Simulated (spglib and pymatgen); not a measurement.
**Tm(SiPd)$_{2}$ in I4/mmm**

Space group I4/mmm (No. 139); a = 4.093 Å, b = 4.093 Å, c = 9.941 Å, α = 90.00°, β = 90.00°, γ = 90.00°

```tsv
atom	site	symmetry	x	y	z
Tm	2a	4/mmm	0.0000	0.0000	0.0000
Si	4e	4mm	0.0000	0.0000	0.3849
Pd	4d	-4m2	0.0000	0.5000	0.2500
```

The cell is strained by -3 % along [100]; perpendicular directions and fractional coordinates are kept.

Problem. Which space group has the crystal after this change?

Solution. Orthorhombic, point group mmm (order 8, from 16), Pearson symbol oI10. (No energy is implied.) Sites in one of the equivalent settings:

Space group Immm (No. 71); a = 3.9706 Å, b = 4.0934 Å, c = 9.9414 Å, α = β = γ = 90.00°

| atom | site | symmetry | x | y | z |
|---|---|---|---|---|---|
| Tm | 2a | mmm | 0.0000 | 0.0000 | 0.0000 |
| Si | 4i | mm2 | 0.0000 | 0.0000 | 0.3849 |
| Pd | 4j | mm2 | 0.0000 | 0.5000 | 0.2500 |

Structure: Materials Project mp-571485, relaxed with DFT. (spglib and pymatgen; tolerance 0.01 Å.)
